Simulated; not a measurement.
# 2H-YI2 monolayer in a perpendicular field, part 2 of 2

What dipole does a perpendicular field induce in the 2H-YI2 monolayer, and does the gap follow? A positive field points along +c.

Plane-wave DFT, PBE-D3(BJ), built-in PAW (set soft_1); PAW set soft_1.

So far. Step 2 (Relaxation): The lattice constant a goes from 4.233 to 4.039 Å.

## 3. Atoms held, field 0

A sawtooth potential applies the field, turning back in the middle of the vacuum. With the dipole correction the typed value is the field outside the slab. The induced dipole is small, so the SCF threshold is tight.

The cell differs from the one that the last finished run ended in (c 39.377 → 22.057 Å).

File input.yaml:

```yaml
crystal:
  lattice:
    - [4.0388473258, 0.0, 0.0]
    - [-2.0194236629, 3.4977443862, 0.0]
    - [0.0, 0.0, 22.0566570293]
  atoms:
    - { symbol: I, position: [0.3333333333, 0.6666666667, 0.4080400755], spin: 0.01 }
    - { symbol: "Y", position: [0.0, 0.0, 0.5], spin: 0.39 }
    - { symbol: I, position: [0.3333333333, 0.6666666667, 0.5919599245], spin: 0.01 }
magnetization:
  spin_polarized: true
kpoints:
  mp_grid: { grid: [12, 12, 1] }
  band_path:
    path: [[0, 0, 0], [0.5, 0, 0], [0.33333333, 0.33333333, 0], [0, 0, 0]]
    npoints: 16
hamiltonian:
  xc: pbe
  dispersion: d3bj
  pseudopotentials: { kind: paw, paw: { folder: soft_1 } }
scf:
  occupations: { method: fermi_dirac, width: 0.02585 }
  convergence: { dr2_threshold: 1.0e-10 }
efield:
  axis: 3
  dipole_correction: true
  ramp_position: 0.97
  ramp_width: 0.06
  amplitude: 0
output:
  dos: { projected: true, e_range: [-6, 5] }
  write_potential: true
  write_density: true
  volumetric_format: npy
  elf: true
```

The run is started by

```bash
dft run input.yaml --threads 4 --pin off --max-ram 6144MiB --backend cpu --events-out ev --progress --plain --runs-dir out
```

Numbers of over 12 decimals in the logs are rounded to 6 here.

Log:

```text
[...]
Crystal: 3 atoms, lattice volume = 311.591 Å³
Basis set: ecut = 420 eV, 6097 PW (Γ)
Bands: 28, of which v1, the nominal top of the filled ones, is band 23 counted from 1 (22 counted from 0)
Symmetry: 6 space group operations
k-points: 19 of 144 (time reversal used)
[...]
Starting moments: Σ|m| = 0.41 μB on 3 of 3 sites
[...]
SCF iter   1: F=—  HF=-18879.212734 eV  |F-HF|=—  |Δ(HF+E_count)|=         —  Δρ=4.70e-3 (↑4.54e-3 ↓4.70e-3)  dr2=1.09e0  dr2_m=4.70e-3  M=0.284 μB ∫|m|=0.293 μB  β_m=0.98  ethr=2.32e-3  p=0.000 e·Å  D=4.55e-14 V/Å  ΔV_dip=-0.00 eV  dr2_dipole=7.68e-11  V_vac-E_F(+/−)=4.69/4.69 eV  ⟨swp⟩=1.0  Hψ=7504  notcnv=0
[...]
efield: sawtooth ramp at fractional position 0.9700 (set: `efield.ramp_position`, or a place that a band, a saddle search or an elastic batch's reference lends), width 0.0600; the density the first Hamiltonian is built on has a dipole p = 0.000 e·Å; the dipole correction subtracts the counter field D = 4.55e-14 V/Å, which shifts the + side's vacuum level by -0.00 eV against the − side's; the planar-averaged density in the ramp window peaks in size at 6.3e-7 e/Å³
[...]
SCF iter   2: F=—  HF=-18879.118796 eV  |F-HF|=—  |Δ(HF+E_count)|=   9.39e-2  Δρ=2.74e-3 (↑2.74e-3 ↓2.71e-3)  dr2=1.55e-1  dr2_m=1.34e-3  M=0.415 μB ∫|m|=0.421 μB  β_m=0.38  ethr=2.32e-3  p=-0.000 e·Å  D=-1.49e-6 V/Å  ΔV_dip=0.00 eV  dr2_dipole=1.29e-10  V_vac-E_F(+/−)=3.98/3.98 eV  ⟨swp⟩=3.0  Hψ=1573  notcnv=0
[...]
density mixer auto → msr1: a metal under ldos (density of states about μ 0.63 of a free-electron gas's, 42 screened modes)
SCF iter   3: F=—  HF=-18879.240594 eV  |F-HF|=—  |Δ(HF+E_count)|=   1.22e-1  Δρ=1.95e-3 (↑1.54e-3 ↓1.95e-3)  dr2=3.86e-2  dr2_m=2.57e-3  M=0.520 μB ∫|m|=0.527 μB  β_m=0.68  ethr=3.43e-4  p=-0.000 e·Å  D=-2.87e-7 V/Å  ΔV_dip=0.00 eV  dr2_dipole=3.05e-13  V_vac-E_F(+/−)=3.59/3.59 eV  ⟨swp⟩=3.4  Hψ=1776  notcnv=0  defer=17
[...]
SCF iter  13: F=-18879.351748 eV  HF=-18879.351748 eV  |F-HF|=8.73e-11  |Δ(HF+E_count)|=  8.80e-10  Δρ=4.63e-8 (↑4.45e-8 ↓4.63e-8)  dr2=8.98e-11  dr2_m=1.16e-12  M=0.997 μB ∫|m|=1.030 μB  ethr=1.00e-12  p=0.000 e·Å  D=8.70e-7 V/Å  ΔV_dip=-0.00 eV  dr2_dipole=2.52e-11  V_vac-E_F(+/−)=3.61/3.61 eV  ⟨swp⟩=7.9  Hψ=4036  notcnv=0
SCF 1 converged in 13 iterations: F = -18879.351748 eV  dr2 = 8.98e-11
[...]
NSCF: frozen V_eff on 49 k-points
efield: sawtooth ramp at fractional position 0.9700 (kept from the solve that this one continues, or follows in the run), width 0.0600; the density the first Hamiltonian is built on has a dipole p = 0.000 e·Å; the dipole correction subtracts the counter field D = 8.70e-7 V/Å, which shifts the + side's vacuum level by -0.00 eV against the − side's; the planar-averaged density in the ramp window peaks in size at 5.6e-7 e/Å³
SCF converged after 13 iterations
Magnetization: 0.9968 μB (22.9984 up, 22.0016 down)
Absolute magnetization: 1.0307 μB (∫|ρ↑−ρ↓|, with the PAW one-centre terms)
[...]
Per-site moments (μB) at R_I (Å): [(0.014093, 1.274855), (0.397324, 1.274855), (0.014093, 1.274855)]
Free energy (F): -18879.351748 eV
[...]
Internal energy: -18879.351413 eV  (E = F + TS)
E sigma→0 (E₀):  -18879.351581 eV
Entropy (-TS):   -0.000335 eV (-0.112 meV/atom)
Fermi energy:    0.749873 eV
Dipole field:    D = -0.000005 V/Å  (p = -0.000008 e·Å, saw-weighted, corrected)
Work function:   Φ+ = 3.6118 eV   Φ− = 3.6117 eV
Levels:          The Fermi level and band energies are counted from a zero that moves with the ramp; work functions are not
[...]
--- Band table (eV; the first three rows and the last of 38) ---
  k-point 0 ↑: bands = [... 19 lower, -2.3003, -2.0071, -2.0071, 0.6044, 2.0396, 2.0396, 2.2415, 2.6189, ... 1 higher]
  k-point 1 ↑: bands = [... 19 lower, -2.3096, -2.2091, -2.0864, 0.5797, 1.9460, 2.0758, 2.5529, 2.5741, ... 1 higher]
  k-point 2 ↑: bands = [... 19 lower, -2.6544, -2.3396, -2.2856, 0.4476, 1.8693, 2.2069, 2.5353, 2.9648, ... 1 higher]
  k-point 18 ↓: bands = [... 19 lower, -3.7567, -3.6113, -2.8950, 1.8324, 3.0878, 3.1765, 3.6982, 4.2347, ... 1 higher]
```

Elapsed: 20 s, on 4 threads of Arm Neoverse V1, shared host; peak memory 0.78 GiB; 77 s of CPU time.

The column dr2 measures how far the density is from self-consistency, as an energy; F and HF (Harris–Foulkes) agree once it is small.

Numbers from this step:

* energy at zero smearing: -18879.3516 eV
* total moment: 0.9968 μB
* site moments: 0.01409, 0.3973, 0.01409 μB
* dipole along the normal: -7.82e-6 e·Å
* gap along the path: 0.1379 eV
* ionisation energy, upper face: 3.667 eV
* electron affinity, upper face: 3.529 eV
* gap, the smaller of path and mesh: 0.1379 eV

Running mean over a fixed 2.8 Å (it still follows the layers) of the planar mean; the ramp of the sawtooth is left out. Electron's electrostatic potential energy less the Fermi level against z:

```
z (Å)  electron's electrostatic potential energy less the Fermi level (eV)
    3                                                                 3.61
    4                                                                 3.61
    5                                                                 3.61
    6                                                                 3.55
    7                                                                 2.46
    8                                                                -1.20
    9                                                                -4.12
   10                                                                -7.16
   11                                                                -6.54
   12                                                                -7.20
   13                                                                -4.31
   14                                                                -1.41
   15                                                                 2.29
   16                                                                 3.54
   17                                                                 3.61
   18                                                                 3.61
   19                                                                 3.61
```

The density of states has structure finer than the step of the table below, so its rows give means over 0.25 eV, whole bins alone (the curve runs from -6 to 1.55 eV). Peaks (eV: height): total -5.370: 5.55, -5.230: 6.51, -5.090: 6.55, -4.700: 8.05, -3.630: 12.3, 0.590: 4.86, 1.110: 6.04; up -5.370: 4.04, -5.230: 2.97, -5.090: 3.06, -4.790: 4.51, -3.680: 7.69, -0.540: 3.03, 1.110: 6.04; down -5.230: 3.54, -5.150: 3.53, -4.590: 4.66, -3.790: 3.56, -3.630: 8.25, 0.480: 3.37, 0.590: 4.86.

The density of states by energy, zero at the Fermi level of the run, which the smearing sets inside the gap; means over each step; values in states/eV a cell:

| energy (eV) | total | up | down |
| --- | --- | --- | --- |
| -5.75 | 0.926 | 0.846 | 0.0800 |
| -5.50 | 2.74 | 1.65 | 1.10 |
| -5.25 | 4.64 | 2.34 | 2.30 |
| -5.00 | 4.16 | 1.79 | 2.36 |
| -4.75 | 5.29 | 3.10 | 2.18 |
| -4.50 | 2.86 | 0.969 | 1.89 |
| -4.25 | 2.59 | 1.31 | 1.28 |
| -4.00 | 3.62 | 1.94 | 1.68 |
| -3.75 | 7.43 | 4.01 | 3.42 |
| -3.50 | 6.22 | 2.77 | 3.45 |
| -3.25 | 4.80 | 2.40 | 2.40 |
| -3.00 | 2.67 | 1.01 | 1.66 |
| -2.75 | 0.405 | 0.169 | 0.236 |
| -2.50 | 0 | 0 | 0 |
| -2.25 | 0 | 0 | 0 |
| -2.00 | 0 | 0 | 0 |
| -1.75 | 0 | 0 | 0 |
| -1.50 | 0 | 0 | 0 |
| -1.25 | 0 | 0 | 0 |
| -1.00 | 0.0894 | 0.0894 | 0 |
| -0.75 | 1.20 | 1.20 | 0 |
| -0.50 | 1.73 | 1.73 | 0 |
| -0.25 | 0.993 | 0.993 | 0 |
| 0.00 | 0.116 | 0.0300 | 0.0864 |
| 0.25 | 1.20 | 0 | 1.20 |
| 0.50 | 2.30 | 0 | 2.30 |
| 0.75 | 0.412 | 0 | 0.412 |
| 1.00 | 0.640 | 0.480 | 0.159 |
| 1.25 | 1.42 | 1.42 | 0 |

Projected DOS per atom over height of the atomic layer and energy from the Fermi level. Layers: I Y I from below.

Ten even steps from '0' (0.00 states/eV) to '9' (2.97 states/eV), each cell a mean:
```
020
010
020
040
000
030
040
000
000
000
000
000
000
515
818
929
414
414
626
636
323
000
```
Columns: height of the atomic layer (Å) from 9 to 13.1; rows upwards: energy from the Fermi level (eV) from -5.96 to 1.51.

Projected DOS per atom, spin up over height of the atomic layer and energy from the Fermi level. Layers: I Y I from below.

Ten even steps from '0' (0.00 states/eV) to '9' (1.52 states/eV), each cell a mean:
```
050
020
000
000
000
060
080
000
000
000
000
000
000
414
818
929
414
303
727
525
424
101
```
Columns: height of the atomic layer (Å) from 9 to 13.1; rows upwards: energy from the Fermi level (eV) from -5.96 to 1.51.

Projected DOS per atom, spin down over height of the atomic layer and energy from the Fermi level. Layers: I Y I from below.

Values in states/eV, 22 rows by 3 columns, each cell a mean:
```
0.00 0.00 0.00
0.00 0.11 0.00
0.04 0.85 0.04
0.05 1.34 0.05
0.01 0.21 0.01
0.00 0.00 0.00
0.00 0.00 0.00
0.00 0.00 0.00
0.00 0.00 0.00
0.00 0.00 0.00
0.00 0.00 0.00
0.00 0.00 0.00
0.13 0.04 0.13
0.83 0.19 0.83
1.31 0.24 1.31
1.45 0.36 1.45
0.65 0.16 0.65
0.77 0.24 0.77
0.85 0.29 0.85
1.12 0.50 1.12
0.44 0.23 0.44
0.01 0.00 0.01
```
Columns: height of the atomic layer (Å) from 9 to 13.1; rows upwards: energy from the Fermi level (eV) from -5.96 to 1.51.

Deep bands are left out, so band numbers here count from the lowest band kept and differ from the log's. Electronic bands along the path, in eV, zero at the Fermi level of the run, which the smearing sets inside the gap; # counts the bands kept:

```csv
point,up #7,up #8,up #9,up #10,down #7,down #8,down #9,down #10
Γ,-0.15,1.29,1.29,1.49,0.57,1.87,1.87,2.04
halfway,-0.55,1.28,1.72,1.88,0.39,1.78,2.08,2.31
M,-0.92,2.11,2.22,2.70,0.08,2.35,2.63,3.02
halfway,-0.50,2.07,2.36,2.67,0.54,2.56,2.71,2.95
K,-0.06,1.71,2.15,2.54,1.08,2.34,2.43,2.95
halfway,-0.51,1.16,2.04,2.07,0.49,1.63,2.21,2.66
Γ,-0.15,1.29,1.29,1.49,0.57,1.87,1.87,2.04
```

Spin density in the ca plane at fractional y = 0.667, with atoms of I within 0.2 Å of it.

Ten even steps from '0' (-0.005 e/Å³) to '9' (0.065 e/Å³), each cell a mean:
```
00000000000000000000112478631100000000000000
00000000000000000000112489631100000000000000
00000000000000000000112478631100000000000000
00000000000000000000011356421100000000000000
00000000000000000000001233210000000000000000
00000000000000001100000111100000011000000000
00000000000000001110000000000000111000000000
00000000000000001110000000000000111000000000
00000000000000001100000011100000011000000000
00000000000000000000001233210000000000000000
00000000000000000000011355421000000000000000
```
Columns run along c (16.0 Å, from fractional 0.09 to 0.82 of the cell), rows up along a (4.0 Å). Atoms in or near the plane, at fractional coordinates: I at (0.41, 0.33), I at (0.59, 0.33).

ELF of down spins in the ca plane at fractional y = 0.667, with atoms of I within 0.2 Å of it. It is the smooth field of the valence electrons, not physical close to the nuclei.

Ten even steps from '0' (0.00) to '9' (0.80), each cell a mean:
```
00000000000000002345541011002454421000000000
00000000000000000001110023100111000000000000
00000000000000001234431011102444321000000000
00000000000000246888885100037888875310000000
00000000000002479987898510279878998631000000
00000000000013699854468731488544799852100000
00000000000024799734347732586333489963100000
00000000000024799734347732586344489963100000
00000000000013699853468731587534699852100000
00000000000012589987789510379877899741000000
00000000000001247899996200037999986310000000
```
Columns run along c (16.0 Å, from fractional 0.09 to 0.82 of the cell), rows up along a (4.0 Å). Atoms in or near the plane, at fractional coordinates: I at (0.41, 0.33), I at (0.59, 0.33).

ELF in the ca plane at fractional y = 0.667, with atoms of I within 0.2 Å of it. It is the smooth field of the valence electrons, not physical close to the nuclei.

Values, 6 rows by 16 columns, each cell a mean:
```
0.00 0.00 0.00 0.00 0.00 0.04 0.18 0.24 0.11 0.17 0.17 0.23 0.09 0.01 0.00 0.00
0.00 0.00 0.00 0.00 0.01 0.11 0.36 0.41 0.14 0.15 0.30 0.42 0.21 0.03 0.00 0.00
0.00 0.00 0.00 0.00 0.08 0.53 0.71 0.63 0.43 0.20 0.66 0.63 0.69 0.22 0.01 0.00
0.00 0.00 0.00 0.01 0.16 0.69 0.50 0.36 0.53 0.32 0.46 0.37 0.75 0.36 0.03 0.00
0.00 0.00 0.00 0.01 0.15 0.67 0.55 0.38 0.52 0.30 0.52 0.39 0.75 0.34 0.03 0.00
0.00 0.00 0.00 0.00 0.05 0.42 0.71 0.69 0.34 0.15 0.64 0.70 0.60 0.15 0.01 0.00
```
Columns run along c (16.0 Å, from fractional 0.09 to 0.82 of the cell), rows up along a (4.0 Å). Atoms in or near the plane, at fractional coordinates: I at (0.41, 0.33), I at (0.59, 0.33).

The gap is 0.14 eV, with the valence edge 3.67 eV and the conduction edge 3.53 eV under the upper vacuum level. Spin-orbit coupling, left out in this run, matters for the bands of elements this heavy.

## 4. Atoms held, field 0.1 V/Å

input.yaml, as its differences from that of step 3:

```diff
@@ -26,7 +26,6 @@
   dipole_correction: true
-  ramp_position: 0.97
-  ramp_width: 0.06
-  amplitude: 0
+  ramp_position: 0.9587
+  ramp_width: 0.0825
+  amplitude: 0.1
 output:
-  dos: { projected: true, e_range: [-6, 5] }
   write_potential: true
@@ -34,2 +33 @@
   volumetric_format: npy
-  elf: true
```

Log:

```text
[...]
Crystal: 3 atoms, lattice volume = 311.591 Å³
Basis set: ecut = 420 eV, 6097 PW (Γ)
Bands: 28, of which v1, the nominal top of the filled ones, is band 23 counted from 1 (22 counted from 0)
Symmetry: 6 space group operations
k-points: 19 of 144 (time reversal used)
[...]
Starting moments: Σ|m| = 0.41 μB on 3 of 3 sites
[...]
k-point 1 ↑: bands = [... 19 lower, -2.3121, -2.2084, -2.0849, 0.5791, 1.9450, 2.0753, 2.5463, 2.5768, ... 1 higher]
  k-point 2 ↑: bands = [... 19 lower, -2.6543, -2.3475, -2.2787, 0.4471, 1.8680, 2.2065, 2.5340, 2.9643, ... 1 higher]
  k-point 18 ↓: bands = [... 19 lower, -3.7580, -3.6109, -2.8946, 1.8319, 3.0870, 3.1760, 3.6974, 4.2343, ... 1 higher]
[key lines of the parts left out:]
SCF converged after 14 iterations
Magnetization: 0.9968 μB (22.9984 up, 22.0016 down)
Free energy (F): -18879.354110 eV
Fermi energy:    0.749359 eV
Dipole field:    D = 0.027429 V/Å  (p = 0.047231 e·Å, saw-weighted, corrected)
```

Elapsed: 20 s, on 4 threads; peak memory 0.78 GiB; 78 s of CPU time.

The dipole is 0.0472 e·Å, and the gap 0.138 eV.

## 5. Single point, field -0.1 V/Å

input.yaml, as its differences from that of step 4:

```diff
@@ -28,3 +28,3 @@
   ramp_width: 0.0825
-  amplitude: 0.1
+  amplitude: -0.1
 output:
```

Log:

```text
[...]
Crystal: 3 atoms, lattice volume = 311.591 Å³
Basis set: ecut = 420 eV, 6097 PW (Γ)
Bands: 28, of which v1, the nominal top of the filled ones, is band 23 counted from 1 (22 counted from 0)
Symmetry: 6 space group operations
k-points: 19 of 144 (time reversal used)
[...]
Starting moments: Σ|m| = 0.41 μB on 3 of 3 sites
[...]
k-point 1 ↑: bands = [... 19 lower, -2.3122, -2.2086, -2.0851, 0.5789, 1.9449, 2.0751, 2.5462, 2.5767, ... 1 higher]
  k-point 2 ↑: bands = [... 19 lower, -2.6545, -2.3477, -2.2788, 0.4469, 1.8678, 2.2063, 2.5339, 2.9641, ... 1 higher]
  k-point 18 ↓: bands = [... 19 lower, -3.7581, -3.6111, -2.8948, 1.8317, 3.0869, 3.1758, 3.6972, 4.2341, ... 1 higher]
[key lines of the parts left out:]
SCF converged after 14 iterations
Magnetization: 0.9968 μB (22.9984 up, 22.0016 down)
Free energy (F): -18879.354110 eV
Fermi energy:    0.749199 eV
Dipole field:    D = -0.027429 V/Å  (p = -0.047231 e·Å, saw-weighted, corrected)
```

It took 21 s on 4 threads; peak memory 0.78 GiB; 78 s of CPU time.

The dipole is -0.0472 e·Å, and the gap 0.138 eV.

## 6. Response, atoms held

This step: plane-wave DFT, PBE-D3(BJ), built-in PAW (set soft_1); response to a field along the normal, atoms held; PAW set soft_1.

The dipoles give the slope, and the difference of two potentials shows where the field is screened.

This step gave:

| Property | Result |
| --- | --- |
| equivalent conductor thickness p/(ε₀AE) | 6.050 Å |
| distance between the outer atoms | 4.057 Å |

Dipole of the cell against applied field:

```
applied field (V/Å)  dipole of the cell (e·Å)
            -0.1000                   -0.0472
             0.0000                   -7.8e-6
             0.1000                    0.0472
```

The total moment stays at 0.997 μB for applied field from -0.1 to 0.1 V/Å.

Local field over the applied field, running mean. From the potentials at -0.1 and 0.1 V/Å; running mean over 2.5 Å. Table of local field over applied field by z:

| z (Å) | local field over applied field |
| --- | --- |
| 4.12 | 0.999 |
| 4.56 | 0.998 |
| 4.85 | 0.996 |
| 5.29 | 0.989 |
| 5.59 | 0.981 |
| 6.03 | 0.954 |
| 6.32 | 0.921 |
| 6.76 | 0.836 |
| 7.06 | 0.755 |
| 7.50 | 0.612 |
| 7.79 | 0.509 |
| 8.23 | 0.357 |
| 8.53 | 0.264 |
| 8.97 | 0.160 |
| 9.41 | 0.114 |
| 9.70 | 0.108 |
| 10.15 | 0.117 |
| 10.44 | 0.129 |
| 10.88 | 0.143 |
| 11.18 | 0.143 |
| 11.62 | 0.129 |
| 11.91 | 0.117 |
| 12.35 | 0.108 |
| 12.65 | 0.114 |
| 13.09 | 0.160 |
| 13.53 | 0.264 |
| 13.82 | 0.357 |
| 14.26 | 0.509 |
| 14.56 | 0.612 |
| 15.00 | 0.755 |
| 15.29 | 0.836 |
| 15.73 | 0.921 |
| 16.03 | 0.954 |
| 16.47 | 0.981 |
| 16.76 | 0.989 |
| 17.20 | 0.996 |
| 17.50 | 0.998 |
| 17.94 | 0.999 |

Electrons, planar mean, per unit field. Table of induced electron density by z:

| z (Å) | induced electron density (e/Å³ per V/Å) |
| --- | --- |
| 4.12 | 4.4e-6 |
| 4.56 | 1.1e-5 |
| 4.85 | 1.9e-5 |
| 5.29 | 4.8e-5 |
| 5.59 | 8.8e-5 |
| 6.03 | 2.2e-4 |
| 6.32 | 3.9e-4 |
| 6.76 | 8.9e-4 |
| 7.06 | 0.00149 |
| 7.50 | 0.00278 |
| 7.79 | 0.00343 |
| 8.23 | 0.00250 |
| 8.53 | 0.00138 |
| 8.97 | 8.3e-4 |
| 9.41 | 9.2e-5 |
| 9.70 | -3.9e-4 |
| 10.15 | -0.00116 |
| 10.44 | -6.1e-4 |
| 10.88 | 3.1e-5 |
| 11.18 | -3.1e-5 |
| 11.62 | 6.1e-4 |
| 11.91 | 0.00116 |
| 12.35 | 3.9e-4 |
| 12.65 | -9.2e-5 |
| 13.09 | -8.3e-4 |
| 13.53 | -0.00138 |
| 13.82 | -0.00250 |
| 14.26 | -0.00343 |
| 14.56 | -0.00278 |
| 15.00 | -0.00149 |
| 15.29 | -8.9e-4 |
| 15.73 | -3.9e-4 |
| 16.03 | -2.2e-4 |
| 16.47 | -8.8e-5 |
| 16.76 | -4.8e-5 |
| 17.20 | -1.9e-5 |
| 17.50 | -1.1e-5 |
| 17.94 | -4.4e-6 |

By hand: between -0.1 and 0.1 V/Å the dipole changes by 0.09446 e·Å, a slope of 0.4723 e·Å²/V. A perfect conductor of thickness t has p = ε₀AEt, so t = 180.95 × 0.4723 / 14.127 = 6.05 Å (e/ε₀ = 180.95 V·Å, A in Å²).

The induced dipole is that of a conductor 6.05 Å thick.

## 7. Summary of results

```
gap without field                          : 0.138 eV
ionisation energy, upper face              : 3.67 eV
electron affinity, upper face              : 3.53 eV
equivalent conductor thickness, atoms held : 6.05 Å
```

What this shows: The induced dipole equals that of a perfect conductor 6.05 Å thick, while the outer atoms lie 4.06 Å apart; an out-of-plane ε follows only once a thickness t is chosen, by 1 − 1/ε = 6.05 Å / t. The gap stays within 0.01 eV of 0.14 eV over the fields run, up to 0.1 V/Å in size. Semilocal functionals give gaps that are too small, and excitons are not included. The magnetic order is the one reached from the typed start; other orders were not compared. Spin-orbit coupling is left out, which matters for the bands of elements this heavy.

[Logs are printed without paths, hosts, clocks, repeated set-up lines and the standing remarks that a program may print on its own settings, such as how far it seeks lower states.]

[Hosts, paths, dates, database ids (printed as entryN), source tags and the programs' standing remarks are cut or masked in the printed files.]

[Maps of the electrostatic potential energy from the program leave out the sawtooth potential of an applied field or a dipole correction, so their vacuum need not be flat; planar profiles and work functions include it.]

[The density of states shown here was stored with 400 of the rows of the run's finer table, so its peaks can read low, often by over a quarter, or be missed, and its means over a window can be off by a tenth or more.]
